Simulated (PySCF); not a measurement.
A structure optimised at B3LYP-D3(BJ)/def2-SVP, used in a PySCF frequency run:

```xyz
10

O      1.8171    -0.1417    -1.3904
Si     0.2884    -0.4700    -0.8908
F      0.2681    -1.8097     0.0279
O     -0.3031     0.7371     0.0523
Si    -1.1607     1.0764     1.4425
H      2.4561     0.1739    -0.7402
H     -0.5301    -0.7018    -2.0873
H     -2.3894     0.2363     1.5108
H     -1.5362     2.5143     1.4074
H     -0.3141     0.8109     2.6393
```

Write its SMILES and formula.

O[Si@@H](F)O[SiH3], FH₅O₂Si₂

What are its rotational constants (standard atomic weights)?

6.0575, 1.7491, 1.4908 GHz
